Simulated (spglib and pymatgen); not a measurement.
A powder of MnO₂ is cubic.

Simulated powder pattern, Cu Kα, λ = 1.54184 Å (kinematic, ideal powder, no thermal factors, no anomalous dispersion; the 18 strongest lines at most, above 1 %, up to 2θ = 90°):

```
2θ (°)  I/Imax (%)
------  ----------
19.12          100
37.09           34
38.80          8.9
45.11           49
49.41          9.6
59.77           15
65.70           25
69.12           13
77.92          3.4
78.99          5.2
83.26          7.4
86.43          6.8
```

Problem. Assign Miller indices and find the cell.

Solution. With 1/d² = (h² + k² + l²)/a², the values of sin²θ stand in the ratios 3 : 11 : 12 : 16 : 19 : 27 : 32 : 35 : 43 : 44 : 48 : 51. Centring F, a = b = c = 8.040 Å, α = β = γ = 90.00°. Lines: 19.12° (111), 37.09° (311), 38.80° (222), 45.11° (400), 49.41° (331), 59.77° (511)+(333), 65.70° (440), 69.12° (531), 77.92° (533), 78.99° (622), 83.26° (444), 86.43° (551)+(711). The structure behind the pattern has space group Fd-3m, origin choice 1 (No. 227); the lines alone need not fix it.

Structure: Materials Project mp-25275, relaxed with DFT. Analysis: spglib and pymatgen, 0.01 Å.
